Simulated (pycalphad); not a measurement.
All values are pycalphad results on the COST 507 light-alloy database (1999) (1 atm), not direct measurements. These are 1990s assessments: newer ones move some temperatures and phases. Phase fractions are per mole of atoms. Kinetics are ignored, which matters at the lower temperatures.

Give the equilibrium state of Ti-2.298Mo (wt.%) at 890 K.

HCP_A3, fraction 0.954, with 0.86 Mo wt.%; BCC_A2, fraction 0.046, with 28.1 Mo wt.%.

BCC_A2 is bcc; HCP_A3 is hcp.
